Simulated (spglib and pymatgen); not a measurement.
A powder of SmTlTe$_{2}$ is trigonal.

Simulated powder pattern, Cu Kα, λ = 1.54184 Å (kinematic, ideal powder, no thermal factors, no anomalous dispersion; the 18 strongest lines at most, above 1 %, up to 2θ = 90°):

```csv
2θ (°),I/Imax (%)
23.83,4.2
27.03,100
29.22,4.2
37.37,39
39.81,37
44.59,6.8
48.78,20
52.68,3.5
54.21,2.5
55.74,12
61.29,16
64.71,17
65.74,5.2
70.66,12
72.27,6.4
79.68,3.1
85.83,4.2
89.04,6.0
```

**Question.** What lattice and cell parameters give these lines?

**Answer.** Centring R, a = b = 4.529 Å, c = 24.383 Å, α = β = 90.00°, γ = 120.00°. Lines: 23.83° (0 1 -1 2), 27.03° (1 0 -1 4), 29.22° (0 1 -1 5), 37.37° (0 1 -1 8), 39.81° (1 1 -2 0), 44.59° (0 0 0 12), 48.78° (0 2 -2 4), 52.68° (1 1 -2 9), 54.21° (1 0 -1 13), 55.74° (2 0 -2 8), 61.29° (1 1 -2 12), 64.71° (2 1 -3 4), 65.74° (1 0 -1 16), 70.66° (1 2 -3 8), 72.27° (3 0 -3 0), 79.68° (0 2 -2 16), 85.83° (2 2 -4 0), 89.04° (3 0 -3 12)+(0 3 -3 12). The structure behind the pattern has space group R-3m, hexagonal axes (No. 166); the lines alone need not fix it.

Structure: Materials Project mp-999132, relaxed with DFT. Worked out with spglib and pymatgen to 0.01 Å.
